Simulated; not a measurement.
The gradient vanishes at this geometry of [Ge(Me)3Cl]+.

```xyz
14

C     -0.5820     1.7695    -0.5232
Ge    -0.1816     0.1873     0.4987
C      1.7753    -0.4823    -0.4789
C     -1.1906    -1.4524     0.4651
Cl     0.6451     0.6115     2.3907
H     -0.7626     1.5128    -1.5673
H     -1.4932     2.1966    -0.0918
H      0.2266     2.4940    -0.4359
H      2.0343    -1.3211     0.1599
H      1.3540    -0.7023    -1.4574
H      2.3644     0.4236    -0.3745
H     -1.3817    -1.7608    -0.5630
H     -2.1424    -1.2427     0.9640
H     -0.6660    -2.2337     1.0136
```
Charge +1, spin multiplicity 2.

A frequency calculation with PBE0/def2-TZVP, unrestricted as run follows. What does it show?

Minimum. Vibrational wavenumbers (cm⁻¹): 92, 112, 114, 121, 130, 165, 166, 166, 275, 452, 505, 505, 586, 642, 724, 791, 814, 866, 1069, 1247, 1269, 1386, 1401, 1414, 1422, 1427, 1440, 3052, 3054, 3078, 3148, 3150, 3186, 3186, 3245, 3261. No other multiplicity that converged ends lower. At this point <S²> = 0.76.
